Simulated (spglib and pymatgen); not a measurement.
## KNaV2O6 in C2/c

```cif
data_K4Na4O24V8
_chemical_formula_sum 'K4 Na4 V8 O24'
_space_group_name_H-M_alt 'C2/c'
_space_group_IT_number 15
_space_group_name_Hall '-C 2yc'
_cell_length_a 10.83803
_cell_length_b 10.29088
_cell_length_c 5.93298
_cell_angle_alpha 90.000
_cell_angle_beta 104.850
_cell_angle_gamma 90.000
loop_
_atom_site_label
_atom_site_type_symbol
_atom_site_symmetry_multiplicity
_atom_site_Wyckoff_symbol
_atom_site_fract_x
_atom_site_fract_y
_atom_site_fract_z
_atom_site_occupancy
K1 K 4 e 0.00000 0.19804 0.75000 1
Na1 Na 4 e 0.00000 0.40543 0.25000 1
V1 V 8 f 0.21414 0.08480 0.27761 1
O1 O 8 f 0.15346 0.23369 0.21443 1
O2 O 8 f 0.15520 0.01357 0.51399 1
O3 O 8 f 0.37467 0.08759 0.35059 1
```

Problem. Do the factor-group analysis of the Γ-point phonons.

Solution. Point group 2/m, 20 atoms in the primitive cell, 60 modes. Γ = 14Ag + 16Bg + 14Au + 16Bu. Acoustic: Au + 2Bu. IR active: 13Au + 14Bu. Raman active: 14Ag + 16Bg. Silent: none. (Labels as in phonopy's character tables, standard setting.)

Coordinates from mp-19432 of the Materials Project (computed, not measured). Analysis: spglib and pymatgen, 0.01 Å.
